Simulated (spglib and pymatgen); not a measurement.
# Nd2BC: one structure

Input:

```cif
data_C2B2Nd4
_chemical_formula_sum 'Nd4 B2 C2'
_space_group_name_H-M_alt 'P 1'
_space_group_IT_number 1
_cell_length_a 6.90500
_cell_length_b 6.90500
_cell_length_c 9.57228
_cell_angle_alpha 129.533
_cell_angle_beta 129.533
_cell_angle_gamma 30.911
loop_
_space_group_symop_operation_xyz
  'x, y, z'
loop_
_atom_site_label
_atom_site_type_symbol
_atom_site_fract_x
_atom_site_fract_y
_atom_site_fract_z
_atom_site_occupancy
Nd1 Nd 0.79227 0.79227 0.38120 1
Nd2 Nd 0.20773 0.20773 0.61880 1
Nd3 Nd 0.44145 0.44145 0.14078 1
Nd4 Nd 0.55855 0.55855 0.85922 1
B1 B 0.07447 0.07447 0.10757 1
B2 B 0.92553 0.92553 0.89243 1
C1 C 0.87301 0.87301 0.69779 1
C2 C 0.12699 0.12699 0.30221 1
```

Problem. What is the symmetry of this crystal? Give space group, standard cell and sites.

Solution. Monoclinic, point group 2/m, Pearson symbol mS16; the primitive cell holds 8 atoms. Sites, in one of the equivalent choices of origin:

Space group C2/m (No. 12); a = 13.3106 Å, b = 3.6802 Å, c = 9.5723 Å, α = 90.00°, β = 131.33°, γ = 90.00°

```tsv
atom	site	symmetry	x	y	z
Nd	4i	m	0.2077	0.0000	0.6188
Nd	4i	m	0.4415	0.0000	0.1408
B	4i	m	0.0745	0.0000	0.1076
C	4i	m	0.1270	0.0000	0.3022
```

The structure is the DFT-relaxed one (GGA, GGA+U or r2SCAN) of Materials Project entry mp-864790. By spglib and pymatgen, symprec 0.01 Å.
